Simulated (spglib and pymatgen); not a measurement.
Nd2NiPtO6 in P2₁/c

```cif
data_Nd4Ni2O12Pt2
_chemical_formula_sum 'Nd4 Ni2 Pt2 O12'
_space_group_name_H-M_alt 'P21/c'
_space_group_IT_number 14
_space_group_name_Hall '-P 2ybc'
_cell_length_a 5.47987
_cell_length_b 5.79969
_cell_length_c 9.57843
_cell_angle_alpha 90.000
_cell_angle_beta 124.846
_cell_angle_gamma 90.000
loop_
_space_group_symop_operation_xyz
  'x, y, z'
  '-x, -y, -z'
  '-x, y+1/2, -z+1/2'
  'x, -y+1/2, z+1/2'
loop_
_atom_site_label
_atom_site_type_symbol
_atom_site_symmetry_multiplicity
_atom_site_Wyckoff_symbol
_atom_site_fract_x
_atom_site_fract_y
_atom_site_fract_z
_atom_site_occupancy
Nd1 Nd 4 e 0.23217 0.43220 0.25097 1
Ni1 Ni 2 d 0.50000 0.00000 0.50000 1
Pt1 Pt 2 a 0.00000 0.00000 0.00000 1
O1 O 4 e 0.35376 0.03300 0.24931 1
O2 O 4 e 0.13763 0.20301 0.44600 1
O3 O 4 e 0.74927 0.19767 0.05245 1
```

### Question
Do the factor-group analysis of the Γ-point phonons.

### Answer
Point group 2/m, 20 atoms in the primitive cell, 60 modes. Γ = 12Ag + 12Bg + 18Au + 18Bu. Acoustic: Au + 2Bu. IR active: 17Au + 16Bu. Raman active: 12Ag + 12Bg. Silent: none. (Labels as in phonopy's character tables, standard setting.)

Coordinates from mp-1209936 of the Materials Project (computed, not measured). Analysis: spglib and pymatgen, 0.01 Å.
